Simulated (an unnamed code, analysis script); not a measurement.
# Stoner picture of MnAu4, part 2 of 2

Aim: the energy of MnAu4 as its total moment is fixed at a series of values, and its answer to a field.

unnamed code; PBEsol, PAW set soft_1 (files made for PBE).

So far. Step 3 (Mesh refined): The run ends ferromagnetic, with a net moment of 4.13 μB a cell, against 4.14 μB on the first mesh. Step 4 (Without spin): The free collinear run lies 2108 meV below it.

### 6. Total moment fixed at 0.556 μB

Level of this step: unnamed-code DFT, collinear, total moment fixed by two Fermi levels; PBEsol, PAW set soft_1; PAW set soft_1 (unnamed code).

Two Fermi levels, one a spin, hold the total moment exactly, which reaches states that a free run would leave.

File input.yaml:

```yaml
crystal:
  lattice:
    - [-3.2652766479, 3.2652766479, 2.0010586799]
    - [3.2652766479, -3.2652766479, 2.0010586799]
    - [3.2652766479, 3.2652766479, -2.0010586799]
  atoms:
    - { symbol: Mn, position: [0.0, 0.0, 0.0], spin: 0.556 }
    - { symbol: Au, position: [0.60154496, 0.79538826, 0.39693323] }
    - { symbol: Au, position: [0.79538826, 0.39845504, 0.1938433] }
    - { symbol: Au, position: [0.20461174, 0.60154496, 0.8061567] }
    - { symbol: Au, position: [0.39845504, 0.20461174, 0.60306677] }
magnetization:
  spin_polarized: true
  initial_magnetization: 0.556
  spin_locking: { lock_magnetization: hard }
kpoints:
  mp_grid: { grid: [11, 11, 11] }
hamiltonian:
  xc: pbesol
  pseudopotentials: { kind: paw, paw: { folder: soft_1 }, xc_functional: pbe }
scf:
  occupations: { method: fermi_dirac, width: 0.05 }
  max_iter: 120
  convergence: { dr2_threshold: 1.0e-08 }
  lower_state_search: "off"
basis:
  ecutwfc: 420.0
```

On the command line:

```console
$ dft run input.yaml --threads 1 --pin off --max-ram 2560MiB --backend cpu --events-out ev --progress --plain --runs-dir out
```

Numbers of over 12 decimals in the logs are rounded to 6 here.

Log:

```text
[...]
Crystal: 5 atoms, lattice volume = 85.341 Å³
Basis set: ecut = 420 eV, 1671 PW (Γ)
Bands: 55, of which v1, the nominal top of the filled ones, is band 46 counted from 1 (45 counted from 0)
Symmetry: 8 space group operations
[...]
k-points: 186 of 1331
[...]
Starting moments: Σ|m| = 0.556 μB on 1 of 5 sites
[...]
SCF iter   1: F=—  HF=-55934.432982 eV  |F-HF|=—  |Δ(HF+E_count)|=         —  Δρ=2.67e-1 (↑2.25e-1 ↓2.67e-1)  dr2=2.97e2  dr2_m=3.51e-1  M=0.556 μB ∫|m|=0.560 μB  β_m=0.30  ethr=3.10e-3  ⟨swp⟩=5.0  Hψ=62966  notcnv=0  defer=156
[...]
SCF iter  31: F=-55902.427055 eV  HF=-55902.427055 eV  |F-HF|=3.49e-10  |Δ(HF+E_count)|=  8.29e-10  Δρ=4.27e-7 (↑2.88e-7 ↓4.27e-7)  dr2=3.81e-10  dr2_m=1.16e-11  M=0.556 μB ∫|m|=1.266 μB  ethr=8.54e-12  ⟨swp⟩=1.0  Hψ=57306  notcnv=0
SCF 1 converged in 31 iterations: F = -55902.427055 eV  dr2 = 3.81e-10
[...]
SCF converged after 31 iterations
Stability checked in part: among states of this total moment the steps that led to this state did not find it unstable. No probe was made; neither looks for a lower state of another moment (fixed_total_moment; see scf.lower_state_search)
an eigenvalue changed by more than its tolerance at an iteration that met the thresholds in force, so the SCF went on 1 time: the last check found none over its tolerance
Magnetization: 0.5560 μB (45.7780 up, 45.2220 down)
Absolute magnetization: 1.4313 μB (∫|ρ↑−ρ↓|, with the PAW one-centre terms)
[...]
Per-site moments (μB) at R_I (Å): [(0.775783, 1.178713), (-0.039097, 1.175107), (-0.039097, 1.175107), (-0.039097, 1.175107), (-0.039097, 1.175107)]
Free energy (F): -55902.427055 eV
[...]
Internal energy: -55902.368074 eV  (E = F + TS)
E sigma→0 (E₀):  -55902.397564 eV
Entropy (-TS):   -0.058980 eV (-11.796 meV/atom)
Fermi energy:    18.614875 (↑ 18.430826, ↓ 18.798925) eV
[...]
```

It took 8.7 min on 1 thread of Intel Xeon at 2.50GHz (Skylake/Cascade Lake), shared host; peak memory 1.2 GiB.

The energy is -207 meV from the state without spin, and the largest site carries 0.776 μB.

### 7. Total moment fixed at 1.111 μB

Changes to input.yaml since step 6:

```diff
@@ -6,3 +6,3 @@
   atoms:
-    - { symbol: Mn, position: [0.0, 0.0, 0.0], spin: 0.556 }
+    - { symbol: Mn, position: [0.0, 0.0, 0.0], spin: 1.111 }
     - { symbol: Au, position: [0.60154496, 0.79538826, 0.39693323] }
@@ -13,3 +13,3 @@
   spin_polarized: true
-  initial_magnetization: 0.556
+  initial_magnetization: 1.111
   spin_locking: { lock_magnetization: hard }
```

Log:

```text
[...]
Crystal: 5 atoms, lattice volume = 85.341 Å³
Basis set: ecut = 420 eV, 1671 PW (Γ)
Bands: 56, of which v1, the nominal top of the filled ones, is band 46 counted from 1 (45 counted from 0)
Symmetry: 8 space group operations
[...]
k-points: 186 of 1331
[...]
Starting moments: Σ|m| = 1.111 μB on 1 of 5 sites
[...]
Per-site moments (μB) at R_I (Å): [(1.577553, 1.178713), (-0.075555, 1.175107), (-0.075555, 1.175107), (-0.075555, 1.175107), (-0.075555, 1.175107)]
Free energy (F): -55902.632114 eV
[...]
Internal energy: -55902.591459 eV  (E = F + TS)
E sigma→0 (E₀):  -55902.611787 eV
Entropy (-TS):   -0.040655 eV (-8.131 meV/atom)
Fermi energy:    18.649042 (↑ 18.190182, ↓ 19.107902) eV
[...]
[key lines of the parts left out:]
SCF converged after 26 iterations
Magnetization: 1.1110 μB (46.0555 up, 44.9445 down)
```

The job ended after 6.5 min (1 thread; peak memory 1.2 GiB).

The energy is -412 meV from the state without spin, and the largest site carries 1.58 μB.

### 8. Total moment fixed at 1.667 μB

Changes to input.yaml since step 7:

```diff
@@ -6,3 +6,3 @@
   atoms:
-    - { symbol: Mn, position: [0.0, 0.0, 0.0], spin: 1.111 }
+    - { symbol: Mn, position: [0.0, 0.0, 0.0], spin: 1.667 }
     - { symbol: Au, position: [0.60154496, 0.79538826, 0.39693323] }
@@ -13,3 +13,3 @@
   spin_polarized: true
-  initial_magnetization: 1.111
+  initial_magnetization: 1.667
   spin_locking: { lock_magnetization: hard }
```

Log:

```text
Engine: dft, x86_64-unknown-linux-gnu
Pseudopotentials: kind: paw
Pseudopotential: Mn, paw, valence charge 15, recommended cutoff 420 eV (normal), soft_1/Mn.paw
Pseudopotential: Au, paw, valence charge 19, recommended cutoff 420 eV (normal), soft_1/Au.paw
Functional definition: PBEsol
  exchange = pbesol_x
  correlation = pbesol_c
Crystal: 5 atoms, lattice volume = 85.341 Å³
Basis set: ecut = 420 eV, 1671 PW (Γ)
Bands: 56, of which v1, the nominal top of the filled ones, is band 46 counted from 1 (45 counted from 0)
Symmetry: 8 space group operations
[...]
SCF iter  70: F=-55902.911058 eV  HF=-55902.911712 eV  |F-HF|=6.53e-4  |Δ(HF+E_count)|=   1.15e-3  Δρ=1.19e-3 (↑1.19e-3 ↓4.34e-4)  dr2=7.59e-4  dr2_m=1.67e-4  M=1.667 μB ∫|m|=3.109 μB  β_m=0.04  ethr=7.26e-9  ⟨swp⟩=3.3  Hψ=53022  notcnv=0  defer=844
SCF iter  71: F=-55902.910970 eV  HF=-55902.911107 eV  |F-HF|=1.37e-4  |Δ(HF+E_count)|=   6.05e-4  Δρ=9.47e-4 (↑9.47e-4 ↓3.13e-4)  dr2=2.50e-4  dr2_m=2.14e-4  M=1.667 μB ∫|m|=3.111 μB  β_m=0.04  ethr=7.26e-9  ⟨swp⟩=3.0  Hψ=48976  notcnv=0  defer=844  recentre
```

The job ended after 20 min (1 thread; peak memory 1.2 GiB).

The run was cut off at the time left to it in the session, and no result is taken from it.

### 9. Total moment fixed at 2.778 μB

Changes to input.yaml since step 8:

```diff
@@ -6,3 +6,3 @@
   atoms:
-    - { symbol: Mn, position: [0.0, 0.0, 0.0], spin: 1.667 }
+    - { symbol: Mn, position: [0.0, 0.0, 0.0], spin: 2.778 }
     - { symbol: Au, position: [0.60154496, 0.79538826, 0.39693323] }
@@ -13,3 +13,3 @@
   spin_polarized: true
-  initial_magnetization: 1.667
+  initial_magnetization: 2.778
   spin_locking: { lock_magnetization: hard }
```

Log:

```text
[...]
Crystal: 5 atoms, lattice volume = 85.341 Å³
Basis set: ecut = 420 eV, 1671 PW (Γ)
Bands: 57, of which v1, the nominal top of the filled ones, is band 46 counted from 1 (45 counted from 0)
Symmetry: 8 space group operations
[...]
k-points: 186 of 1331
[...]
Starting moments: Σ|m| = 2.778 μB on 1 of 5 sites
[...]
Per-site moments (μB) at R_I (Å): [(3.426239, 1.178713), (-0.101365, 1.175107), (-0.101365, 1.175107), (-0.101365, 1.175107), (-0.101365, 1.175107)]
Free energy (F): -55903.780228 eV
[...]
Internal energy: -55903.757214 eV  (E = F + TS)
E sigma→0 (E₀):  -55903.768721 eV
Entropy (-TS):   -0.023014 eV (-4.603 meV/atom)
Fermi energy:    18.787084 (↑ 18.033418, ↓ 19.540750) eV
[...]
[key lines of the parts left out:]
SCF converged after 14 iterations
Magnetization: 2.7780 μB (46.8890 up, 44.1110 down)
```

It took 3.8 min on 1 thread; peak memory 1.2 GiB.

The energy is -1560 meV from the state without spin, and the largest site carries 3.43 μB, while atom no. 2 (Au) stands against the total with -0.10 μB.

### 10. Total moment fixed at 5 μB

Changes to input.yaml since step 9:

```diff
@@ -6,3 +6,3 @@
   atoms:
-    - { symbol: Mn, position: [0.0, 0.0, 0.0], spin: 2.778 }
+    - { symbol: Mn, position: [0.0, 0.0, 0.0], spin: 5.0 }
     - { symbol: Au, position: [0.60154496, 0.79538826, 0.39693323] }
@@ -13,3 +13,3 @@
   spin_polarized: true
-  initial_magnetization: 2.778
+  initial_magnetization: 5.0
   spin_locking: { lock_magnetization: hard }
```

Log:

```text
[...]
Crystal: 5 atoms, lattice volume = 85.341 Å³
Basis set: ecut = 420 eV, 1671 PW (Γ)
Bands: 58, of which v1, the nominal top of the filled ones, is band 46 counted from 1 (45 counted from 0)
Symmetry: 8 space group operations
[...]
k-points: 186 of 1331
[...]
Starting moments: Σ|m| = 5 μB on 1 of 5 sites
[...]
Per-site moments (μB) at R_I (Å): [(4.221840, 1.178713), (0.124598, 1.175107), (0.124598, 1.175107), (0.124598, 1.175107), (0.124598, 1.175107)]
Free energy (F): -55904.120746 eV
[...]
Internal energy: -55904.106545 eV  (E = F + TS)
E sigma→0 (E₀):  -55904.113645 eV
Entropy (-TS):   -0.014201 eV (-2.840 meV/atom)
Fermi energy:    18.847597 (↑ 19.318308, ↓ 18.376885) eV
[...]
[key lines of the parts left out:]
SCF converged after 15 iterations
Magnetization: 5.0000 μB (48.0000 up, 43.0000 down)
```

The job ended after 4.2 min (1 thread; peak memory 1.2 GiB).

The energy is -1900 meV from the state without spin, and the largest site carries 4.22 μB.

The other 4 runs of this kind were made alike; their results stand in the table below.

### 11. No field, tight threshold

A field gives a second route to the same curve. A thousand tesla shift each spin by 58 meV, and the threshold is tightened so that small induced moments are resolved.

Changes to input.yaml since step 10:

```diff
@@ -6,3 +6,3 @@
   atoms:
-    - { symbol: Mn, position: [0.0, 0.0, 0.0], spin: 5.0 }
+    - { symbol: Mn, position: [0.0, 0.0, 0.0], spin: 4.0 }
     - { symbol: Au, position: [0.60154496, 0.79538826, 0.39693323] }
@@ -13,4 +13,2 @@
   spin_polarized: true
-  initial_magnetization: 5.0
-  spin_locking: { lock_magnetization: hard }
 kpoints:
@@ -23,3 +21,3 @@
   max_iter: 120
-  convergence: { dr2_threshold: 1.0e-08 }
+  convergence: { dr2_threshold: 1.0e-10 }
   lower_state_search: "off"
```

Log:

```text
[...]
Crystal: 5 atoms, lattice volume = 85.341 Å³
Basis set: ecut = 420 eV, 1671 PW (Γ)
Bands: 57, of which v1, the nominal top of the filled ones, is band 46 counted from 1 (45 counted from 0)
Symmetry: 8 space group operations
[...]
k-points: 186 of 1331
[...]
Starting moments: Σ|m| = 4 μB on 1 of 5 sites
[...]
Absolute magnetization: 4.4833 μB (∫|ρ↑−ρ↓|, with the PAW one-centre terms)
[...]
Per-site moments (μB) at R_I (Å): [(4.000579, 1.178713), (0.025789, 1.175107), (0.025789, 1.175107), (0.025789, 1.175107), (0.025789, 1.175107)]
Free energy (F): -55904.328630 eV
[...]
Internal energy: -55904.315658 eV  (E = F + TS)
E sigma→0 (E₀):  -55904.322144 eV
Entropy (-TS):   -0.012972 eV (-2.594 meV/atom)
Fermi energy:    18.755127 eV
[...]
[key lines of the parts left out:]
SCF converged after 17 iterations
Magnetization: 4.1344 μB (47.5672 up, 43.4328 down)
```

Elapsed: 4.2 min, on 1 thread; peak memory 1.2 GiB.

The net moment is 4.13 μB a cell.

### 12. Field of 1500 T

Changes to input.yaml since step 11:

```diff
@@ -13,2 +13,3 @@
   spin_polarized: true
+  magnetic_field: 1500.0
 kpoints:
```

Log:

```text
[...]
Crystal: 5 atoms, lattice volume = 85.341 Å³
Basis set: ecut = 420 eV, 1671 PW (Γ)
Bands: 57, of which v1, the nominal top of the filled ones, is band 46 counted from 1 (45 counted from 0)
Symmetry: 8 space group operations
[...]
k-points: 186 of 1331
[...]
Starting moments: Σ|m| = 4 μB on 1 of 5 sites
[...]
Absolute magnetization: 4.5356 μB (∫|ρ↑−ρ↓|, with the PAW one-centre terms)
[...]
Per-site moments (μB) at R_I (Å): [(4.045700, 1.178713), (0.042518, 1.175107), (0.042518, 1.175107), (0.042518, 1.175107), (0.042518, 1.175107)]
Free energy (F): -55904.694255 eV
[...]
Internal energy: -55904.680565 eV  (E = F + TS)
E sigma→0 (E₀):  -55904.687410 eV
Entropy (-TS):   -0.013690 eV (-2.738 meV/atom)
Fermi energy:    18.760584 eV
[...]
[key lines of the parts left out:]
SCF converged after 18 iterations
Magnetization: 4.2891 μB (47.6446 up, 43.3554 down)
```

Elapsed: 4.5 min, on 1 thread; peak memory 1.2 GiB.

The net moment is 4.29 μB a cell.

2 more runs differ from these in the same keys alone and are tabled below.

### 13. The curves

The energy less the state without spin by total moment:

```
total moment (μB/cell)  energy less the state without spin (meV/cell)
                  0.00                                              0
                  0.56                                           -207
                  1.11                                           -412
                  2.22                                          -1117
                  2.78                                          -1560
                  3.33                                          -1918
                  3.89                                          -2090
                  4.44                                          -2081
                  5.00                                          -1900
```

The field that holds a moment is half the difference of the two Fermi levels over μB.

Field that holds the moment against total moment:

```
total moment (μB/cell)  field that holds the moment (T)
                  0.56                            -3180
                  1.11                            -7927
                  2.22                           -14026
                  2.78                           -13020
                  3.33                            -8565
                  3.89                            -2479
                  4.44                             3022
                  5.00                             8132
```

Site moments:

```
total (μB)  Mn no. 1 (μB)  Au no. 2 (μB)  Au no. 3 (μB)  Au no. 4 (μB)  Au no. 5 (μB)
     0.556         0.7758        -0.0391        -0.0391        -0.0391        -0.0391
     1.111          1.578        -0.0756        -0.0756        -0.0756        -0.0756
     2.222           2.98        -0.1209        -0.1209        -0.1209        -0.1209
     2.778          3.426        -0.1014        -0.1014        -0.1014        -0.1014
     3.333           3.72        -0.0577        -0.0577        -0.0577        -0.0577
     3.889          3.925       -7.00e-4       -7.00e-4       -7.00e-4       -7.00e-4
     4.444          4.087         0.0599         0.0599         0.0599         0.0599
         5          4.222         0.1246         0.1246         0.1246         0.1246
```

The total moment by field:

```
field (T)  total moment (μB/cell)
        0                    4.13
      300                    4.16
      600                    4.20
     1500                    4.29
```

The curve does not join the state without spin smoothly (the slope dE/dM at the first moment does not lead to it, since local moments or a jump lie between), so that state is only the zero of energy, and no Stoner or Landau analysis is made.

### 14. Summary of results

| Quantity | Value |
| --- | --- |
| state of the free run | ferromagnetic |
| net moment of the free run | 4.13 μB |
| energy of the free run from the state without spin | -2108 meV a cell |
| lowest of the fixed moments tried | M = 3.889 μB, -2090 meV |
| dM/dB between 0 and 300 T | 0.100 μB a cell per 1000 T |

What this shows: At this level the system is magnetic: the free run keeps 4.00 μB on the largest site. No other order was typed. The free run, at 4.13 μB, lies 2108 meV under the state without spin and so below every fixed moment tried: the minimum falls between two of them. Among the fixed moments, E(M) falls 2090 meV below the state without spin and is lowest near 3.889 μB on this grid. The field acts on spins alone. The 13 fixed-moment and field runs took 77 min of wall time, added up. Energies are free energies at a smearing of 0.05 eV, and with partly filled levels differences shift, at times strongly, as the smearing goes to zero. In doubt: the program's search for lower states was switched off, so a lower magnetic state than those reached may exist.

[Logs and program files are shortened in this print: banners, set-up blocks, solver, clock and traceback lines can be left out without a mark of their own.]

[Logs are printed without paths, hosts, clocks, repeated set-up lines and the standing remarks that a program may print on its own settings, such as how far it seeks lower states.]

[Hosts, paths, dates, database ids (printed as entryN), source tags and the programs' standing remarks are cut or masked in the printed files.]
